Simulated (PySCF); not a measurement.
Gas-phase reaction: SF3 + F ⇌ SF4

Method: PySCF energies (xtb for GFN2) plus ideal-gas RRHO corrections (1 bar). 'Table' is the NASA 1993 thermochemical table (part measured, part estimated). After a fit of one offset per element over all species, the range-separated, M06-2X, PBE0/def2-QZVP and CCSD(T)/def2-TZVPP enthalpies, where run, lie to one side of the table for SF3 (+47 kJ/mol): a fault of the table's entry, another state or a shared error of the levels is possible; this was not checked at source. S°(298 K) at PBE0/def2-TZVP differs from the NASA 1993 table for SF3 (+10 J/mol/K), SF4 (-5 J/mol/K); whether the harmonic model or the table's entry is off was not settled. † marks an energy on the PBE0/def2-TZVP geometry and frequencies; other levels use their own. CCSD(T) freezes the core. 6-31G* has spherical d functions here. Open shells (unrestricted): SF3 (multiplicity 2), F (multiplicity 2, electronic degeneracy 6); the rest are closed-shell singlets. GFN2 has no spin-polarisation term. Spin-orbit splitting is ignored; it lowers the true energy and changes the entropy of F. B3LYP is the form with VWN-RPA correlation. For this reaction the table lies outside the span of B3LYP, CCSD(T), M06-2X, MP2, PBE0, r2SCAN, ωB97M-V, ωB97X-V in their largest bases here; which side is off was not settled. CCSD(T) isn't extrapolated to the basis-set limit; its ΔH°(298 K) is -328.0 kJ in def2-SVP and -386.1 kJ in def2-TZVPP. The harmonic model lacks anharmonicity and excited electronic states, which grow with temperature; levels with a mode under 35 cm⁻¹ are left out. The table's entry may be an old estimate for SF3, SF4 (not checked at source). Warning, point group unlike the PBE0 one: SF3 (GFN2-xTB).

```json
[
 {"level": "table", "ΔH°(298 K), kJ": "-339.5", "minus table": "-", "ΔG°(1600 K), kJ": "-104.2"},
 {"level": "B3LYP/6-31G*", "ΔH°(298 K), kJ": "-363.6", "minus table": "-24.1", "ΔG°(1600 K), kJ": "-104.9"},
 {"level": "BLYP/def2-TZVP†", "ΔH°(298 K), kJ": "-367.3", "minus table": "-27.8", "ΔG°(1600 K), kJ": "-104.2"},
 {"level": "CCSD(T)/def2-TZVPP†", "ΔH°(298 K), kJ": "-386.1", "minus table": "-46.6", "ΔG°(1600 K), kJ": "-123.0"},
 {"level": "GFN2-xTB", "ΔH°(298 K), kJ": "-544.9", "minus table": "-205.4", "ΔG°(1600 K), kJ": "-312.3"},
 {"level": "HF/def2-TZVP†", "ΔH°(298 K), kJ": "-227.4", "minus table": "112.1", "ΔG°(1600 K), kJ": "35.7"},
 {"level": "PBE0/def2-QZVP†", "ΔH°(298 K), kJ": "-383.4", "minus table": "-43.9", "ΔG°(1600 K), kJ": "-120.3"},
 {"level": "PBE0/def2-TZVP", "ΔH°(298 K), kJ": "-381.2", "minus table": "-41.7", "ΔG°(1600 K), kJ": "-118.1"},
 {"level": "r2SCAN/def2-TZVP†", "ΔH°(298 K), kJ": "-389.2", "minus table": "-49.7", "ΔG°(1600 K), kJ": "-126.1"},
 {"level": "LDA/def2-TZVP†", "ΔH°(298 K), kJ": "-502.8", "minus table": "-163.3", "ΔG°(1600 K), kJ": "-239.7"},
 {"level": "ωB97M-V/def2-TZVP†", "ΔH°(298 K), kJ": "-401.1", "minus table": "-61.6", "ΔG°(1600 K), kJ": "-138.0"},
 {"level": "ωB97X-V/def2-TZVP†", "ΔH°(298 K), kJ": "-393.1", "minus table": "-53.6", "ΔG°(1600 K), kJ": "-130.0"}
]
```
